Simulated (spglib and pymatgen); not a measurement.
Simulated powder pattern, Fe Kα, λ = 1.93735 Å (kinematic, ideal powder, no thermal factors, no anomalous dispersion; the 14 strongest lines at most, above 1 %, up to 2θ = 90°):

```json
[
 {"2θ (°)": "20.33", "I/Imax (%)": "4.4"},
 {"2θ (°)": "33.22", "I/Imax (%)": "100"},
 {"2θ (°)": "34.07", "I/Imax (%)": "47"},
 {"2θ (°)": "41.35", "I/Imax (%)": "9.5"},
 {"2θ (°)": "46.40", "I/Imax (%)": "18"},
 {"2θ (°)": "48.95", "I/Imax (%)": "30"},
 {"2θ (°)": "58.81", "I/Imax (%)": "20"},
 {"2θ (°)": "60.45", "I/Imax (%)": "35"},
 {"2θ (°)": "69.74", "I/Imax (%)": "20"},
 {"2θ (°)": "71.74", "I/Imax (%)": "9.1"},
 {"2θ (°)": "77.54", "I/Imax (%)": "10"},
 {"2θ (°)": "81.38", "I/Imax (%)": "9.5"},
 {"2θ (°)": "81.86", "I/Imax (%)": "9.4"},
 {"2θ (°)": "89.83", "I/Imax (%)": "10"}
]
```

Problem. Which structure gives this pattern?
A. KRb2PdF6, I4/mmm (No. 139), a = b = 6.3830 Å, c = 9.4642 Å, α = β = γ = 90.00°
B. Cs2RbPdF6, I4/mmm (No. 139), a = b = 6.6128 Å, c = 9.8355 Å, α = β = γ = 90.00°
C. CsRb2RhF6, Fm-3m (No. 225), a = b = c = 9.5573 Å, α = β = γ = 90.00°
D. Rb2NaPdF6, Fm-3m (No. 225), a = b = c = 8.7416 Å, α = β = γ = 90.00°

Solution. B, Cs2RbPdF6, I4/mmm (No. 139), a = b = 6.6128 Å, c = 9.8355 Å, α = β = γ = 90.00°

Other candidates: KRb2PdF6, DFT-relaxed, Materials Project mp-1205859; CsRb2RhF6, DFT-relaxed, Materials Project mp-1111393; Rb2NaPdF6, DFT-relaxed, Materials Project mp-1113670.

The structure is the DFT-relaxed one (GGA, GGA+U or r2SCAN) of Materials Project entry mp-1206231. Worked out with spglib and pymatgen to 0.01 Å.
